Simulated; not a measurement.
A geometry optimisation was started from the structure below. [Al(Me)3]+ (intended: bonds 3 Al–C, 9 C–H), torsions set: C2-Al1-C6-H7 = 180 deg, C2-Al1-C10-H11 = 120 deg.

```xyz
13

Al    -0.0067     0.0023     0.0020
C     -1.3996    -1.4197    -0.1565
H     -1.1340    -2.1801    -0.8983
H     -2.3726    -1.0208    -0.4635
H     -1.5571    -1.9574     0.7848
C     -0.1666     1.6915    -1.0506
H      0.6669     2.3764    -0.8630
H     -1.0755     2.2534    -0.8090
H     -0.1835     1.5104    -2.1308
C      1.5621    -0.2683     1.2068
H      2.5137    -0.2319     0.6655
H      1.5362    -1.2398     1.7115
H      1.6169     0.4840     2.0011
```
Charge +1, spin multiplicity 2.

Level of theory: PBE0/def2-TZVP, unrestricted.

After 63 energy evaluations the energy has fallen by 17.9 kcal/mol and the intended bonds are there. The end point (C1): minimum. The set torsions now read 128, 146°.

Final geometry:
```xyz
13

Al    -0.3100     0.0695    -0.1990
C     -1.4306    -1.4675     0.0985
H     -1.0144    -2.3556    -0.3846
H     -2.4144    -1.2608    -0.3367
H     -1.5538    -1.6793     1.1632
C     -0.0346     1.7960    -1.0011
H      0.2773     2.5411    -0.2653
H     -0.9777     2.1214    -1.4530
H      0.7269     1.7468    -1.7842
C      1.5854    -0.3628     0.9710
H      2.3079     0.1215     0.3190
H      1.5612    -1.4481     1.0063
H      1.2768     0.1778     1.8659
```

At the end point <S²> = 0.76. Bonds are judged by distance (1.2 times the sum of covalent radii, 1.32 for bridging hydrogen, 1.5 where pieces are held stiffly; atoms across a flat four-ring of two O, N, S or halogen bridges, and doubly bridged s-block atoms, are not joined).
